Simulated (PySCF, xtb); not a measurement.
C2H5BFNO, SMILES NB1OC[C@@H]1F.

GFN2-xTB in xtb 6.7.1 at its own geometry gives an orbital gap of 6.26 eV and a dipole moment of 2.45 D.

Geometry optimised at B3LYP-D3(BJ)/def2-SVP. The structure was generated by enumeration; whether it is a known compound was not checked. The values are those of a single conformer.

Task: What does PySCF with PBE/def2-TZVP give? (The exact figures need the calculation; the answer reports its results.)

Result: gap 6.02 eV (levels -6.38 and -0.36 eV), dipole 1.63 D.
